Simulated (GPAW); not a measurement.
Band structure of Li2S (P1, 3 atoms in the cell).

```xyz
3
Lattice="0.0000 2.8600 2.8600 2.8600 0.0000 2.8600 2.8600 2.8600 0.0000" Properties=species:S:1:pos:R:3 pbc="T T T"
Li     1.3577     1.4539     1.3321
Li     4.2561     4.1764     4.2643
S      0.1062     0.0897     0.1237
```

Computed with PBE, GPAW PAW datasets PBE (gpaw-data 1.0.1) (plane waves; GPAW 25.7.0).

Settings: mode = pw; ecut = 600 eV; xc = PBE; kpts = 5 5 5; mesh shift (steps) = 0 0 0; occupations.name = fermi-dirac; occupations.width = 0.02 eV; nbands = -8; convergence.forces = 0.001 eV/Å; convergence.bands = -6; symmetry.symmorphic = false; symmetry.tolerance = 0.0005; maxiter = 120; bandpath_npoints = 40.

The starting cell has typed, rounded lattice constants, without a prior relaxation at this level. Its atoms were displaced at random from the sites of space group no. 225.

Problem. Predict the gap along the standard path and the places of the band edges.

Solution. The gap along the path is 3.28 eV, from Γ to X; the smallest direct gap on it is 4.07 eV.

Levels in eV from the top of the valence band on the SCF mesh, bands 1 to 8:
| point | 1 | 2 | 3 | 4 | 5 | 6 | 7 | 8 |
|---|---|---|---|---|---|---|---|---|
| Γ | -11.09 | -0.24 | -0.19 | 0.00 | 4.07 | 6.16 | 6.28 | 6.50 |
| X | -10.56 | -2.23 | -1.57 | -1.33 | 3.28 | 6.71 | 11.10 | 11.13 |
| W | -10.54 | -2.00 | -1.89 | -1.64 | 5.22 | 7.17 | 8.56 | 8.73 |
| K | -10.56 | -2.19 | -1.96 | -1.18 | 4.52 | 7.42 | 9.28 | 9.62 |
| L | -10.68 | -2.90 | -0.72 | -0.48 | 5.99 | 6.31 | 6.66 | 8.11 |
| U | -10.56 | -2.10 | -1.95 | -1.31 | 4.49 | 7.36 | 9.51 | 9.81 |
